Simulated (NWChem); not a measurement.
Species: C2H5NOSi; SMILES N1=C[SiH2]OC1

```xyz
10

C      1.2869    -0.3340     0.0000
N      0.5976    -1.4149     0.0000
C     -0.8383    -1.1915     0.0000
O     -1.2039     0.1909     0.0000
Si     0.1451     1.1804     0.0000
H      2.3747    -0.4192     0.0000
H     -1.2603    -1.6746     0.8901
H     -1.2603    -1.6746    -0.8901
H      0.2297     2.0456    -1.2070
H      0.2297     2.0456     1.2070
```
Atoms are numbered in this order, from 1.

Computed with NWChem. Pople sets run with spherical d functions. All runs use the structure optimised with B3LYP/6-31G* (spherical d). Level: B3LYP/6-31G* with SMD (1 M gas to 1 M solution), gas-phase geometry. Reactions with the solvent are ignored.

For solvent water:

```yaml
solvation free energy (kcal/mol): -4.4
dipole in solution (D): 1.30
```

Question: Estimate the same quantities for solvent toluene.

Answer: The solvation free energy (kcal/mol) is -2.2 and the dipole in solution (D) is 1.07.
